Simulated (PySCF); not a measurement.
Gas-phase reaction: GaH + F2 ⇌ GaF + HF

Energies from PySCF (xtb for GFN2), thermal terms from the rigid-rotor harmonic-oscillator model, ideal gas at 1 bar. † marks an energy on the PBE0/def2-TZVP geometry and frequencies; other levels use their own. MP2 freezes the core. 6-31G* has spherical d functions here. All species are closed-shell singlets. Ga: all electrons, no relativistic terms. GaH: computed as isolated molecules; such fragments, hydroxides, amides, oligomers or adducts are transient or little studied in the gas. MP2 isn't extrapolated to the basis-set limit.

MP2/def2-SVP† gives ΔH°(298 K) = -725 kJ.

Q: What do ωB97X-V/def2-TZVP†, GFN2-xTB, HF/6-31G* give?

A: ωB97X-V/def2-TZVP†: -700 kJ; GFN2-xTB: -663 kJ; HF/6-31G*: -694 kJ. For scale, ΔH°(298 K) is -725 kJ at this level, -704 kJ at ωB97M-V/def2-TZVP†, and runs from -752 to -641 kJ over the 20 levels computed.
